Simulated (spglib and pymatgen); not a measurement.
Space group Fd-3m, origin choice 1 (No. 227); a = 10.5616 Å, b = 10.5616 Å, c = 10.5616 Å, α = 90.00°, β = 90.00°, γ = 90.00°

| atom | site | symmetry | x | y | z |
|---|---|---|---|---|---|
| Nb | 16c | .-3m | 0.1250 | 0.1250 | 0.1250 |
| Hg | 16d | .-3m | 0.6250 | 0.6250 | 0.6250 |
| O | 8b | -43m | 0.5000 | 0.5000 | 0.5000 |
| O | 48f | 2.mm | 0.0000 | 0.0000 | 0.1910 |

**Question.** Treat the ions as point charges Nb +5, Hg +2, O -2: what are the Madelung potentials and the lattice sum per formula unit?

**Answer.** Ewald energy -473.36 eV per Nb2Hg2O7 (-45673 kJ/mol). Potentials: Nb (16c) -50.69 V, Hg (16d) -23.13 V, O (8b) 17.06 V, O (48f) 26.10 V (zero of potential: the cell average). This is the point-charge term alone, without repulsion, polarisation or covalency.

Structure: Materials Project mp-13803, relaxed with DFT. Analysis: spglib and pymatgen, 0.01 Å.
